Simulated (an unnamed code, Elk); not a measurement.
# Dielectric function and optical constants of CuAgS2 (model structure)

Aim: the dielectric function of CuAgS2 (model structure), and the optical constants that follow from it. The cell was made here by substitution or stacking, whether or not such a phase is known. It was built so: All O replaced by S in the C2/m structure of CuAgO2. The cell is first relaxed with the unnamed code.

Program: Elk 11.2.3 (patched build). Level of theory: DFT, LDA, all-electron APW+lo, Dirac cores, scalar-relativistic bands, independent-particle optical response without local fields. Results are calculated unless marked as measured.

## (1) The starting structure

The structure is monoclinic, space group C2/m (No. 12). The conventional cell has a = 7.118 Å, b = 3.291 Å, c = 6.881 Å, α = 90.00°, β = 107.99°, γ = 90.00°. Ag has 6 S at 2.59 to 3.18 Å nearest. Nearest to Cu lie 4 S at 2.19 Å. Nearest to S lie 3 Cu at 2.19 to 3.22 Å and 3 Ag at 2.59 to 3.18 Å. All O replaced by S in the C2/m structure of CuAgO2. Farther neighbours and most contacts between anions are not listed.

Structure file:

```cif
data_structure
_symmetry_space_group_name_H-M 'P 1'
_symmetry_Int_Tables_number 1
_cell_length_a 3.9212
_cell_length_b 3.9212
_cell_length_c 6.8808
_cell_angle_alpha 106.278
_cell_angle_beta 106.278
_cell_angle_gamma 49.623
_cell_volume 76.66
loop_
_atom_site_label
_atom_site_type_symbol
_atom_site_fract_x
_atom_site_fract_y
_atom_site_fract_z
_atom_site_occupancy
Ag1 Ag 0.00000 0.00000 0.00000 1
Cu2 Cu 0.50000 0.50000 0.50000 1
S3 S 0.85430 0.85430 0.30100 1
S4 S 0.14570 0.14570 0.69900 1
```

## (2) Relaxation

The structure was built or cut out here, so it is relaxed before any spectrum is computed.

This step: DFT, LDA, plane-wave PAW, default files, scalar-relativistic, relaxation (unnamed code).

Contents of input.yaml:

```yaml
crystal:
  lattice:
    - [3.55920235, -1.64544861, 0.0]
    - [3.55920235, 1.64544861, 0.0]
    - [-2.12480092, 0.0, 6.5445129]
  atoms:
    - { symbol: Ag, position: [0.0, 0.0, 0.0] }
    - { symbol: Cu, position: [0.5, 0.5, 0.5] }
    - { symbol: S, position: [0.8543, 0.8543, 0.301] }
    - { symbol: S, position: [0.1457, 0.1457, 0.699] }
kpoints:
  mp_grid: { grid: [8, 8, 4] }
scf:
  occupations: { method: fermi_dirac, width: 0.05 }
hamiltonian:
  xc: lda
output:
  forces: true
  stress: true
relax:
  f_tol: 0.02
  max_steps: 50
  cell: {}
```

The run is started by

```
$ dft run input.yaml --threads 2 --pin off --max-ram 5120MiB --backend cpu --events-out ev --progress --plain --runs-dir out
```

Numbers of over 12 decimals in the logs are rounded to 6 here.

Log:

```text
Engine: dft, aarch64-unknown-linux-gnu
Pseudopotentials: kind: paw
Pseudopotential: Ag, paw, valence charge 19, recommended cutoff 420 eV (normal), Ag.paw
Pseudopotential: Cu, paw, valence charge 19, recommended cutoff 420 eV (normal), Cu.paw
Pseudopotential: S, paw, valence charge 6, recommended cutoff 420 eV (normal), S.paw
Functional definition: SPW92
  exchange = slater_x
  correlation = pw_c
Crystal: 4 atoms, lattice volume = 76.656 Å³
Basis set: ecut = 420 eV, 1503 PW (Γ)
Bands: 30, of which v1, the nominal top of the filled ones, is band 25 counted from 1 (24 counted from 0)
Symmetry: 4 space group operations
Space group: C2/m (ITA 12), of the structure as read, at distance tolerance 4.2e-5 Å
k-points: 78 of 256
Non-local potential: Ag, projectors of the file, l = 0: 3, l = 1: 2, l = 2: 2, l = 3: 1
Non-local potential: Cu, projectors of the file, l = 0: 3, l = 1: 2, l = 2: 3, l = 3: 1
Non-local potential: S, projectors of the file, l = 0: 2, l = 1: 2, l = 2: 2
PAW form: soft (Blöchl's): semilocal exchange-correlation on the pseudo side does not see the compensation charge
PAW frozen core: Ag, regenerated for the run's functional, and the local potential with it (the file was generated under x = pbe(κ = 0.804, μ = 0.219515), c = pbe(β = 0.066725))
PAW frozen core: Cu, regenerated for the run's functional, and the local potential with it (the file was generated under x = pbe(κ = 0.804, μ = 0.219515), c = pbe(β = 0.066725))
PAW frozen core: S, regenerated for the run's functional, and the local potential with it (the file was generated under x = pbe(κ = 0.804, μ = 0.219515), c = pbe(β = 0.066725))
PAW one-centre angular grid: Ag, 590 points (default); XC on 64 Gauss nodes
PAW one-centre angular grid: Cu, 590 points (default); XC on 64 Gauss nodes
PAW one-centre angular grid: S, 110 points (default); XC on 64 Gauss nodes
Initial density: superposition of atomic densities (neutral atoms: chi_scale 0, normalization atom), corrected by the library's trained network
Initial wavefunctions: pseudopotential atomic-orbital guess
Functional: x = slater, c = lda
SCF iter   1: F=—  HF=-15752.814129 eV  |F-HF|=—  |Δ(HF+E_count)|=         —  Δρ=9.70e-3  dr2=5.11e-2  ethr=1.77e-3  ⟨swp⟩=6.1  Hψ=10134  notcnv=0
preconditioner: auto → Kerker (q_TF=auto, 2.541 Å⁻¹)  [metal: Δε(μ)=0.052 eV  Ē_g=8.559 eV  σ=0.050 eV  W_gap=0.24  n_scr=24 (ndim 8)  ℏωp=24.7 eV  f_vac=0.003  D(μ)=0.75/eV (n_scr^D=2)]
SCF iter   2: F=—  HF=-15752.799983 eV  |F-HF|=—  |Δ(HF+E_count)|=   1.41e-2  Δρ=4.33e-3  dr2=1.44e-2  ethr=1.02e-4  ⟨swp⟩=2.1  Hψ=4474  notcnv=0  defer=10
SCF iter   3: F=—  HF=-15752.797091 eV  |F-HF|=—  |Δ(HF+E_count)|=   2.89e-3  Δρ=2.09e-3  dr2=2.76e-3  ethr=2.88e-5  ⟨swp⟩=1.2  Hψ=2594  notcnv=0  defer=10
SCF iter   4: F=—  HF=-15752.796354 eV  |F-HF|=—  |Δ(HF+E_count)|=   7.37e-4  Δρ=8.04e-4  dr2=5.22e-4  ethr=5.53e-6  ⟨swp⟩=2.1  Hψ=3538  notcnv=0  defer=10
SCF iter   5: F=—  HF=-15752.796249 eV  |F-HF|=—  |Δ(HF+E_count)|=   1.05e-4  Δρ=1.99e-4  dr2=4.30e-5  ethr=1.04e-6  ⟨swp⟩=2.1  Hψ=3491  notcnv=0  defer=10
SCF iter   6: F=—  HF=-15752.796258 eV  |F-HF|=—  |Δ(HF+E_count)|=   9.65e-6  Δρ=4.72e-5  dr2=3.22e-6  ethr=8.60e-8  ⟨swp⟩=2.5  Hψ=3671  notcnv=0  defer=10
SCF iter   7: F=—  HF=-15752.796258 eV  |F-HF|=—  |Δ(HF+E_count)|=   5.20e-7  Δρ=1.42e-5  dr2=4.03e-7  ethr=6.44e-9  ⟨swp⟩=2.6  Hψ=3803  notcnv=0  defer=10
SCF iter   8: F=-15752.796258 eV  HF=-15752.796258 eV  |F-HF|=8.16e-8  |Δ(HF+E_count)|=   6.63e-8  Δρ=8.11e-6  dr2=8.69e-8  ethr=2.00e-10  ⟨swp⟩=4.0  Hψ=8052  notcnv=0
SCF 1 converged in 8 iterations: F = -15752.796258 eV  dr2 = 8.69e-8
  greatest PAW one-centre occupation: 1.002 electrons in one spin orbital (limit 2), on the Ag atom at site 0 (counted from 0), in its partial waves of l = 0
relax step   1: F+E_penalty+E_count = -15752.79625753 eV  Δ(F+E_penalty+E_count) = +0.000e0 eV  max|allowed force component| = 9.054e-1 eV/Å  Δτ_max = 0.0000 Å  P = -6.248 GPa  Ω = 76.656 Å³  (8 SCF iters, dr2 threshold 1.00e-7 eV, accepted)
Crystal: 4 atoms, lattice volume = 70.341 Å³
Basis set: ecut = 420 eV, 1371 PW (Γ)
Initial density: handed on by an earlier stage of this run
Initial wavefunctions: those handed on with the density
iter 1 solved again at ethr=2.01e-4 eV; its pass at ethr=3.10e-3 eV (dr2=1.00e-1 eV) is discarded
SCF iter   1: F=—  HF=-15753.190381 eV  |F-HF|=—  |Δ(HF+E_count)|=         —  Δρ=1.26e-2  dr2=1.04e-1  ethr=2.01e-4  ⟨swp⟩=1.1  Hψ=11788  notcnv=0
preconditioner: auto → Kerker (q_TF=auto, 2.577 Å⁻¹)  [metal: Δε(μ)=0.071 eV  Ē_g=8.918 eV  σ=0.050 eV  W_gap=0.34  n_scr=24 (ndim 8)  ℏωp=25.8 eV  f_vac=0.000  D(μ)=0.63/eV (n_scr^D=2)]
SCF iter   2: F=—  HF=-15753.172550 eV  |F-HF|=—  |Δ(HF+E_count)|=   1.78e-2  Δρ=4.52e-3  dr2=1.72e-2  ethr=2.01e-4  ⟨swp⟩=2.1  Hψ=3429  notcnv=0
SCF iter   3: F=—  HF=-15753.168573 eV  |F-HF|=—  |Δ(HF+E_count)|=   3.98e-3  Δρ=2.44e-3  dr2=4.19e-3  ethr=3.43e-5  ⟨swp⟩=2.0  Hψ=3498  notcnv=0
SCF iter   4: F=—  HF=-15753.167762 eV  |F-HF|=—  |Δ(HF+E_count)|=   8.12e-4  Δρ=7.54e-4  dr2=5.52e-4  ethr=8.37e-6  ⟨swp⟩=2.1  Hψ=3328  notcnv=0
SCF iter   5: F=—  HF=-15753.167676 eV  |F-HF|=—  |Δ(HF+E_count)|=   8.59e-5  Δρ=2.77e-4  dr2=9.49e-5  ethr=1.10e-6  ⟨swp⟩=2.5  Hψ=3701  notcnv=0
SCF iter   6: F=—  HF=-15753.167657 eV  |F-HF|=—  |Δ(HF+E_count)|=   1.88e-5  Δρ=7.16e-5  dr2=1.48e-5  ethr=1.90e-7  ⟨swp⟩=2.1  Hψ=3740  notcnv=0
SCF iter   7: F=—  HF=-15753.167655 eV  |F-HF|=—  |Δ(HF+E_count)|=   2.51e-6  Δρ=2.45e-5  dr2=1.05e-6  ethr=2.96e-8  ⟨swp⟩=2.2  Hψ=2717  notcnv=0
SCF iter   8: F=-15753.167654 eV  HF=-15753.167655 eV  |F-HF|=1.43e-7  |Δ(HF+E_count)|=   3.27e-8  Δρ=1.11e-5  dr2=2.16e-7  ethr=8.00e-10  ⟨swp⟩=4.0  Hψ=8470  notcnv=0
SCF 2 converged in 8 iterations: F = -15753.167654 eV  dr2 = 2.16e-7
relax step   2: F+E_penalty+E_count = -15753.16765441 eV  Δ(F+E_penalty+E_count) = -3.714e-1 eV  max|allowed force component| = 5.264e-1 eV/Å  Δτ_max = 0.0889 Å  P = -2.220 GPa  Ω = 70.341 Å³  energy of the carried Pulay correction = +1.238e-3 eV  (8 SCF iters, dr2 threshold 4.00e-7 eV, accepted)
Crystal: 4 atoms, lattice volume = 66.195 Å³
Basis set: ecut = 420 eV, 1301 PW (Γ)
iter 1 solved again at ethr=1.15e-4 eV; its pass at ethr=3.10e-3 eV (dr2=5.75e-2 eV) is discarded
SCF iter   1: F=—  HF=-15753.298395 eV  |F-HF|=—  |Δ(HF+E_count)|=         —  Δρ=8.67e-3  dr2=5.76e-2  ethr=1.15e-4  ⟨swp⟩=1.0  Hψ=14065  notcnv=0
preconditioner: auto → Kerker (q_TF=auto, 2.604 Å⁻¹)  [metal: Δε(μ)=0.040 eV  Ē_g=9.238 eV  σ=0.050 eV  W_gap=0.19  n_scr=24 (ndim 8)  ℏωp=26.6 eV  f_vac=0.000  D(μ)=0.86/eV (n_scr^D=2)]
SCF iter   2: F=—  HF=-15753.288146 eV  |F-HF|=—  |Δ(HF+E_count)|=   1.02e-2  Δρ=3.95e-3  dr2=1.40e-2  ethr=1.15e-4  ⟨swp⟩=2.4  Hψ=3275  notcnv=0
SCF iter   3: F=—  HF=-15753.285006 eV  |F-HF|=—  |Δ(HF+E_count)|=   3.14e-3  Δρ=9.86e-4  dr2=1.44e-3  ethr=2.79e-5  ⟨swp⟩=2.4  Hψ=3956  notcnv=0
SCF iter   4: F=—  HF=-15753.284663 eV  |F-HF|=—  |Δ(HF+E_count)|=   3.43e-4  Δρ=5.10e-4  dr2=2.80e-4  ethr=2.88e-6  ⟨swp⟩=2.3  Hψ=3568  notcnv=0
SCF iter   5: F=—  HF=-15753.284616 eV  |F-HF|=—  |Δ(HF+E_count)|=   4.68e-5  Δρ=3.44e-4  dr2=5.61e-5  ethr=5.60e-7  ⟨swp⟩=2.0  Hψ=3164  notcnv=0
SCF iter   6: F=—  HF=-15753.284600 eV  |F-HF|=—  |Δ(HF+E_count)|=   1.62e-5  Δρ=6.42e-5  dr2=8.62e-6  ethr=1.12e-7  ⟨swp⟩=2.0  Hψ=3584  notcnv=0
SCF iter   7: F=—  HF=-15753.284598 eV  |F-HF|=—  |Δ(HF+E_count)|=   1.86e-6  Δρ=1.81e-5  dr2=4.94e-7  ethr=1.72e-8  ⟨swp⟩=2.3  Hψ=3013  notcnv=0
SCF iter   8: F=-15753.284598 eV  HF=-15753.284598 eV  |F-HF|=1.17e-7  |Δ(HF+E_count)|=   2.00e-8  Δρ=1.24e-5  dr2=1.76e-7  ethr=8.00e-10  ⟨swp⟩=4.5  Hψ=8592  notcnv=0
SCF 3 converged in 8 iterations: F = -15753.284598 eV  dr2 = 1.76e-7
relax step   3: F+E_penalty+E_count = -15753.28459755 eV  Δ(F+E_penalty+E_count) = -1.169e-1 eV  max|allowed force component| = 3.843e-1 eV/Å  Δτ_max = 0.0793 Å  P = +1.971 GPa  Ω = 66.195 Å³  energy of the carried Pulay correction = +2.110e-3 eV  (8 SCF iters, dr2 threshold 4.00e-7 eV, accepted)
[...]
relax step   4: F+E_penalty+E_count = -15753.32798133 eV  Δ(F+E_penalty+E_count) = -4.338e-2 eV  max|allowed force component| = 2.735e-1 eV/Å  Δτ_max = 0.1623 Å  P = -0.303 GPa  Ω = 64.601 Å³  energy of the carried Pulay correction = +2.460e-3 eV  (8 SCF iters, dr2 threshold 4.00e-7 eV, accepted)
[...]
relax step   5: F+E_penalty+E_count = -15753.34991138 eV  Δ(F+E_penalty+E_count) = -2.193e-2 eV  max|allowed force component| = 1.797e-2 eV/Å  Δτ_max = 0.0590 Å  P = +0.073 GPa  Ω = 65.403 Å³  energy of the carried Pulay correction = +2.283e-3 eV  (8 SCF iters, dr2 threshold 4.00e-7 eV, accepted)
[...]
relax step   6: F+E_penalty+E_count = -15753.35119886 eV  Δ(F+E_penalty+E_count) = -1.287e-3 eV  max|allowed force component| = 3.550e-2 eV/Å  Δτ_max = 0.0131 Å  P = +0.195 GPa  Ω = 65.434 Å³  energy of the carried Pulay correction = +2.276e-3 eV  (6 SCF iters, dr2 threshold 4.00e-7 eV, accepted)
[...]
relax step   7: F+E_penalty+E_count = -15753.35183007 eV  Δ(F+E_penalty+E_count) = -6.312e-4 eV  max|allowed force component| = 3.388e-3 eV/Å  Δτ_max = 0.0049 Å  P = +0.002 GPa  Ω = 65.703 Å³  energy of the carried Pulay correction = +2.217e-3 eV  (6 SCF iters, dr2 threshold 4.00e-7 eV, accepted)
[...]
relax step   8: F+E_penalty+E_count = -15753.35187134 eV  Δ(F+E_penalty+E_count) = -4.126e-5 eV  max|allowed force component| = 2.617e-3 eV/Å  Δτ_max = 0.0020 Å  P = -0.006 GPa  Ω = 65.763 Å³  energy of the carried Pulay correction = +2.204e-3 eV  (6 SCF iters, dr2 threshold 1.12e-8 eV, accepted)
Initial wavefunctions: pseudopotential atomic-orbital guess (no wavefunctions were taken with the density)
iter 1 solved again at ethr=1.34e-7 eV; its pass at ethr=3.10e-3 eV (dr2=6.72e-5 eV) is discarded
SCF iter   1: F=—  HF=-15753.350144 eV  |F-HF|=—  |Δ(HF+E_count)|=         —  Δρ=2.60e-4  dr2=3.69e-6  ethr=1.34e-7  ⟨swp⟩=3.0  Hψ=15403  notcnv=0
preconditioner: auto → Kerker (q_TF=auto, 2.606 Å⁻¹)  [metal: Δε(μ)=0.028 eV  Ē_g=9.232 eV  σ=0.050 eV  W_gap=0.14  n_scr=24 (ndim 8)  ℏωp=26.7 eV  f_vac=0.000  D(μ)=0.94/eV (n_scr^D=2)]
SCF iter   2: F=—  HF=-15753.350160 eV  |F-HF|=—  |Δ(HF+E_count)|=   1.56e-5  Δρ=1.41e-4  dr2=2.17e-6  ethr=7.39e-9  ⟨swp⟩=2.7  Hψ=4377  notcnv=0
SCF iter   3: F=—  HF=-15753.350163 eV  |F-HF|=—  |Δ(HF+E_count)|=   2.59e-6  Δρ=3.73e-5  dr2=1.13e-7  ethr=4.33e-9  ⟨swp⟩=1.4  Hψ=2436  notcnv=0
SCF iter   4: F=—  HF=-15753.350163 eV  |F-HF|=—  |Δ(HF+E_count)|=   9.57e-8  Δρ=6.13e-6  dr2=2.12e-8  ethr=2.26e-10  ⟨swp⟩=2.0  Hψ=4278  notcnv=0
SCF iter   5: F=—  HF=-15753.350163 eV  |F-HF|=—  |Δ(HF+E_count)|=   1.19e-9  Δρ=1.77e-6  dr2=8.19e-10  ethr=4.24e-11  ⟨swp⟩=2.4  Hψ=3744  notcnv=0
SCF iter   6: F=—  HF=-15753.350163 eV  |F-HF|=—  |Δ(HF+E_count)|=   1.05e-9  Δρ=8.22e-7  dr2=1.86e-10  ethr=1.64e-12  ⟨swp⟩=2.0  Hψ=4277  notcnv=0
SCF iter   7: F=-15753.350163 eV  HF=-15753.350163 eV  |F-HF|=1.82e-11  |Δ(HF+E_count)|=  6.00e-11  Δρ=1.55e-7  dr2=1.13e-11  ethr=1.00e-12  ⟨swp⟩=3.0  Hψ=8407  notcnv=0
SCF 9 converged in 7 iterations: F = -15753.350163 eV  dr2 = 1.13e-11
relax step   9: F+E_penalty+E_count = -15753.35016275 eV  Δ(F+E_penalty+E_count) = +1.709e-3 eV  max|allowed force component| = 2.745e-3 eV/Å  Δτ_max = 0.0000 Å  P = -0.012 GPa  Ω = 65.763 Å³  stress off target by 2.81e-2 GPa  SCF on the basis re-selected at this cell (its energy is not comparable with the rows above)  (7 SCF iters)
basis re-selected at this cell: Δ(F+E_penalty+E_count) = +1.709e-3 eV, ΔP = -0.007 GPa vs the last step (what re-selecting the basis moved, of the pressure what is left beyond the Pulay correction that the steps carried, after the strain that the cell walked since its last selection, with what the two solves' SCF thresholds leave and, on support functions, any second-order correction that the steps lacked; it is no measure of the basis error at this ecutwfc). The dense FFT grid was sized anew with the basis: this SCF ran on 27×27×45 points, the steps before it on 27×27×48, so part of this shift can come from that change (see relax.cell in the input reference). [rest of the remark cut]
SCF converged after 7 iterations
Free energy (F): -15753.350163 eV
Harris-Foulkes:  -15753.350163 eV  (|F-HF|=1.82e-11)
Internal energy: -15753.342607 eV  (E = F + TS)
E sigma→0 (E₀):  -15753.346385 eV
Entropy (-TS):   -0.007556 eV (-1.889 meV/atom)
Fermi energy:    11.102399 eV
--- Per-component energies (eV) ---
  E_band       = -766.927204
  E_kinetic    = 1042.642875
  E_local      = -8244.731073  (includes V_loc(G=0)·N_el)
  E_nonlocal   = 539.314332
  E_hartree    = 3647.219436
  E_xc         = -465.637398
  E_vxc        = -526.099101  (∫ρ·V_xc dr)
  E_paw        = -6499.290806  (= ΣΔE_a)
  E_vpaw       = -872.493536  (= ΣTr[D̂ρ^β])
  E_aug_tail   = 0.000492  (compensation charges beyond the density's cutoff)
  E_ewald      = -5774.341328
  E_core_change = 1.480863  (= ΣΔE_core)
  E_smearing   = -0.007556  (= −TS)
  E_closure    = 0.000000  (closes the sum)
  Σ components = -15753.350163   (vs F -15753.350163, Δ=0.00e0)
--- Forces (eV/Å), atoms counted from 1 ---
  atom   1  Ag     0.00000000     0.00000000     0.00000000
  atom   2  Cu     0.00000000     0.00000000     0.00000000
  atom   3  S     -0.00014115     0.00000000     0.00274514
  atom   4  S      0.00014115     0.00000000    -0.00274514
  max |Σ_I F_I| component: 0.00e0 eV/Å
--- Stress (GPa, compression-positive) ---
        0.008949       0.000000      -0.005818
        0.000000      -0.018832       0.000000
       -0.005818       0.000000      -0.027228
  P = ⅓ Tr σ = -0.0124 GPa (-0.124 kbar)
--- Relaxed structure (8 steps of the walk, 8 accepted, 1 SCFs on fresh bases) ---
  F+E_penalty+E_count = -15753.35016275 eV   max|allowed force component| = 2.745e-3 eV/Å   (the final SCF, on the basis selected at the relaxed cell)
  cell:  # Å, volume = 65.7626 Å³
    - [3.513221, -1.666763, -0.074812]
    - [3.513221, 1.666763, -0.074812]
    - [-2.234912, -1.9576945210519346e-16, 5.662846]
  atoms:
    - { symbol: Ag, position: [1.2200230194653323e-19, 1.2200230194653323e-19, 0] }
    - { symbol: Cu, position: [0.500000, 0.500000, 0.500000] }
    - { symbol: S, position: [0.825327, 0.825327, 0.269979] }
    - { symbol: S, position: [0.174673, 0.174673, 0.730021] }
```

Wall time 31 s (2 threads of Arm Neoverse V2, shared host); peak memory 0.46 GiB.

Relaxation path:

| step | energy less that of the first step (eV) | largest force component (eV/Å) | pressure (GPa) | volume (Å³) |
| --- | --- | --- | --- | --- |
| 1 | 0.0000 | 0.9054 | -6.25 | 76.66 |
| 2 | -0.3714 | 0.5264 | -2.22 | 70.34 |
| 3 | -0.4883 | 0.3843 | 1.97 | 66.20 |
| 4 | -0.5317 | 0.2735 | -0.30 | 64.60 |
| 5 | -0.5537 | 0.0180 | 0.07 | 65.40 |
| 6 | -0.5549 | 0.0355 | 0.19 | 65.43 |
| 7 | -0.5556 | 0.0034 | 0.00 | 65.70 |
| 8 | -0.5556 | 0.0026 | -0.01 | 65.76 |
| 9* | -0.5539 | 0.0027 | -0.01 | 65.76 |

Relaxation steps marked * repeat the geometry before them on a plane-wave basis chosen anew for their cell, so energy and pressure can jump there.

Forces are held to the 4 operations that the run works with; a distortion that breaks them can't arise in this run.

| cell as run | before | after | change |
| --- | --- | --- | --- |
| a (Å) | 3.921 | 3.889 | -0.8 % |
| b (Å) | 3.921 | 3.889 | -0.8 % |
| c (Å) | 6.881 | 6.088 | -11.5 % |
| α (°) | 106.28 | 110.46 | +3.9 % |
| β (°) | 106.28 | 110.46 | +3.9 % |
| γ (°) | 49.62 | 50.75 | +2.3 % |
| volume (Å³/atom) | 19.16 | 16.44 | -14.2 % |

The atoms that moved most (Å, as changes of fractional coordinates times the final cell):

| atom | dx | dy | dz | length |
| --- | --- | --- | --- | --- |
| S4 | 0.134 | 0.000 | 0.171 | 0.218 |
| S3 | -0.134 | 0.000 | -0.171 | 0.218 |

Final coordinates:

```xyz
4
Lattice="3.5132 -1.6668 -0.0748 3.5132 1.6668 -0.0748 -2.2349 0.0000 5.6628" Properties=species:S:1:pos:R:3 pbc="T T T"
Ag    0.0000    0.0000    0.0000
Cu    2.3958    0.0000    2.7566
S     5.1957    0.0000    1.4054
S    -0.4042    0.0000    4.1079
```

The relaxation ends with a largest force component of 0.0027 eV/Å and a pressure of -0.01 GPa.

(Part 1 of 3 ends here.)

[Machine, clock and banner lines and Python warnings are left out of the logs.]

[Logs are printed without paths, hosts, clocks, repeated set-up lines and the standing remarks that a program may print on its own settings, such as how far it seeks lower states.]

[Hosts, paths, dates, database ids (printed as entryN), source tags and the programs' standing remarks are cut or masked in the printed files.]
